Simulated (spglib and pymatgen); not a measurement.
KNaNdTaO5 in P4/nmm

Space group P4/nmm, origin choice 1 (No. 129); a = b = 5.7922 Å, c = 8.3377 Å, α = β = γ = 90.00°

```tsv
atom	site	symmetry	x	y	z
K	2a	-4m2	0.0000	0.0000	0.0000
Na	2c	4mm	0.0000	0.5000	0.2407
Nd	2b	-4m2	0.5000	0.5000	0.5000
Ta	2c	4mm	0.5000	0.0000	0.2573
O	2c	4mm	0.5000	0.0000	0.0344
O	8j	..m	0.2700	0.2300	0.3285
```

**Question.** Expand the sites to the full conventional cell.

**Answer.** 18 atoms, in fractional coordinates:

| atom | x | y | z |
|---|---|---|---|
| K | 0.0000 | 0.0000 | 0.0000 |
| K | 0.5000 | 0.5000 | 0.0000 |
| Na | 0.0000 | 0.5000 | 0.2407 |
| Na | 0.5000 | 0.0000 | 0.7593 |
| Nd | 0.0000 | 0.0000 | 0.5000 |
| Nd | 0.5000 | 0.5000 | 0.5000 |
| Ta | 0.0000 | 0.5000 | 0.7427 |
| Ta | 0.5000 | 0.0000 | 0.2573 |
| O | 0.0000 | 0.5000 | 0.9656 |
| O | 0.5000 | 0.0000 | 0.0344 |
| O | 0.2300 | 0.2700 | 0.6715 |
| O | 0.2300 | 0.7300 | 0.6715 |
| O | 0.2700 | 0.2300 | 0.3285 |
| O | 0.2700 | 0.7700 | 0.3285 |
| O | 0.7300 | 0.2300 | 0.3285 |
| O | 0.7300 | 0.7700 | 0.3285 |
| O | 0.7700 | 0.2700 | 0.6715 |
| O | 0.7700 | 0.7300 | 0.6715 |

Structure: Materials Project mp-861607, relaxed with DFT. Worked out with spglib and pymatgen to 0.01 Å.
